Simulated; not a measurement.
**Functionals side by side, with their cost (level): CsPF6 (P1, 8 atoms in the cell)**

Cell: a = 5.7939 Å, b = 5.7939 Å, c = 5.7939 Å, α = 58.05°, β = 58.05°, γ = 58.05°.

Program: an electronic-structure code, default PAW files made with PBE; each row names its functional.

Base settings: basis.ecutwfc = 420 eV; kpoints.mp_grid.grid = 3 3 3; hamiltonian.xc = hse06; hamiltonian.pseudopotentials = {kind: paw} (the program's default PAW files); scf.occupations.method = fixed.

Differences are taken from HSE06, a reference of convenience: it is no measurement, and no ranking of the functionals follows.

Core times come from one kind of shared machine and are given to one figure; runs under 30 s give none.

The starting cell comes from a database of computed structures (which also holds hypothetical and non-ambient phases and stackings), without a prior relaxation at this level. Its atoms were displaced at random from the sites of space group no. 166. In the base run, forces exceed 1 eV/Å. The program's pressure includes its estimate of the finite-basis (Pulay) stress.

```csv
level,gap on the mesh less reference (eV),pressure less reference (GPa),largest difference in the force on any atom (eV/Å),core time / reference (rough)
PBEsol,-2.367,1.29,0.576,–
PBE0,0.781,-0.01,0.007,1
HSE06,0.000,0.00,0.000,1
```

PBEsol ran in under 30 s, against roughly 200 s for HSE06.

Keys are those of the program.
